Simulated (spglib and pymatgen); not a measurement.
# Mo₃Pt₂N: one structure

Space group P4₁32 (No. 213); a = 6.8583 Å, b = 6.8583 Å, c = 6.8583 Å, α = 90.00°, β = 90.00°, γ = 90.00°

```json
[
 {"atom": "Mo", "site": "12d", "symmetry": "..2", "x": "0.0496", "y": "0.1250", "z": "0.7996"},
 {"atom": "Pt", "site": "8c", "symmetry": ".3.", "x": "0.1930", "y": "0.1930", "z": "0.1930"},
 {"atom": "N", "site": "4b", "symmetry": ".32", "x": "0.8750", "y": "0.8750", "z": "0.8750"}
]
```

**Question.** Compute the powder pattern for neutron radiation (λ = 1.5401 Å).

**Answer.** Simulated powder pattern, neutron, λ = 1.5401 Å (kinematic, ideal powder, no thermal factors, coherent scattering alone; the 30 strongest lines at most, above 1 %, up to 2θ = 90°):

| 2θ (°) | d (Å) | I/Imax (%) | hkl |
|---|---|---|---|
| 18.27 | 4.850 | 1.4 | (110) |
| 29.08 | 3.067 | 14 | (210) |
| 31.93 | 2.800 | 7.0 | (211) |
| 37.03 | 2.425 | 6.4 | (220) |
| 39.37 | 2.286 | 100 | (221) |
| 41.59 | 2.169 | 28 | (310) |
| 43.73 | 2.068 | 71 | (311) |
| 45.78 | 1.980 | 8.1 | (222) |
| 49.68 | 1.833 | 43 | (321) |
| 53.37 | 1.715 | 3.4 | (400) |
| 55.15 | 1.663 | 5.4 | (410)+(322) |
| 56.90 | 1.617 | 27 | (411)+(330) |
| 58.60 | 1.573 | 5.3 | (331) |
| 60.28 | 1.534 | 6.9 | (420) |
| 61.93 | 1.497 | 9.5 | (421) |
| 63.56 | 1.462 | 6.1 | (332) |
| 66.74 | 1.400 | 4.0 | (422) |
| 68.30 | 1.372 | 3.7 | (430) |
| 69.85 | 1.345 | 88 | (431)+(510) |
| 71.38 | 1.320 | 2.8 | (511)+(333) |
| 74.41 | 1.274 | 81 | (520)+(432) |
| 75.90 | 1.252 | 6.3 | (521) |
| 78.86 | 1.212 | 1.8 | (440) |
| 80.33 | 1.194 | 1.3 | (441)+(522) |
| 81.79 | 1.176 | 6.3 | (433)+(530) |
| 83.25 | 1.159 | 14 | (531) |
| 84.70 | 1.143 | 29 | (442) |
| 86.15 | 1.128 | 4.2 | (610) |
| 87.60 | 1.113 | 24 | (532)+(611) |

Structure: Materials Project mp-570666, relaxed with DFT. By spglib and pymatgen, symprec 0.01 Å.
